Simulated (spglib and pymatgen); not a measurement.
Sr₂ZrMnO₆ in Fm-3m

Space group Fm-3m (No. 225); a = 8.026 Å, b = 8.026 Å, c = 8.026 Å, α = 90.00°, β = 90.00°, γ = 90.00°

```json
[
 {"atom": "Sr", "site": "8c", "symmetry": "-43m", "x": "0.2500", "y": "0.2500", "z": "0.2500"},
 {"atom": "Zr", "site": "4b", "symmetry": "m-3m", "x": "0.5000", "y": "0.5000", "z": "0.5000"},
 {"atom": "Mn", "site": "4a", "symmetry": "m-3m", "x": "0.0000", "y": "0.0000", "z": "0.0000"},
 {"atom": "O", "site": "24e", "symmetry": "4m.m", "x": "0.0000", "y": "0.0000", "z": "0.2398"}
]
```

Question: Decompose the zone-centre vibrations into irreducible representations and say which are IR or Raman active.

Answer: Point group m-3m, 10 atoms in the primitive cell, 30 modes. Γ = A1g + Eg + T1g + 2T2g + 5T1u + T2u. Acoustic: T1u. IR active: 4T1u. Raman active: A1g + Eg + 2T2g. Silent: T1g + T2u. (Labels as in phonopy's character tables, standard setting.)

Structure: Materials Project mp-1080730, relaxed with DFT. Analysis: spglib and pymatgen, 0.01 Å.
